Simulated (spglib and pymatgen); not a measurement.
Simulated powder pattern, Cu Kα, λ = 1.54184 Å (kinematic, ideal powder, no thermal factors, no anomalous dispersion; the 14 strongest lines at most, above 1 %, up to 2θ = 90°):

```tsv
2θ (°)	I/Imax (%)
15.33	33
18.21	22
18.60	61
19.25	31
19.51	51
27.54	100
29.61	45
31.20	45
31.34	42
31.49	41
48.69	76
53.35	28
53.64	24
53.92	27
```

Problem. Pick the candidate that matches the pattern.
(A) LiFeCl4, P2₁/c (No. 14), a = 7.0590 Å, b = 6.4782 Å, c = 12.8087 Å, α = γ = 90.00°, β = 93.16°
(B) Li2FeF6, P4₂/mnm (No. 136), a = b = 4.6415 Å, c = 8.5581 Å, α = β = γ = 90.00°
(C) LiYb2Cl5, C2/c (No. 15), a = 15.1622 Å, b = 6.4864 Å, c = 7.0744 Å, α = γ = 90.00°, β = 95.45°
(D) CsLi2Cl3, Pbcn (No. 60), a = 12.4080 Å, b = 7.3750 Å, c = 6.8002 Å, α = β = γ = 90.00°

Solution. A, LiFeCl4, P2₁/c (No. 14), a = 7.0590 Å, b = 6.4782 Å, c = 12.8087 Å, α = γ = 90.00°, β = 93.16°

Other candidates: CsLi2Cl3, DFT-relaxed, Materials Project mp-1190687; Li2FeF6, DFT-relaxed, Materials Project mp-755193; LiYb2Cl5, DFT-relaxed, Materials Project mp-23421.

Structure: Materials Project mp-1210931, relaxed with DFT. Analysis: spglib and pymatgen, 0.01 Å.
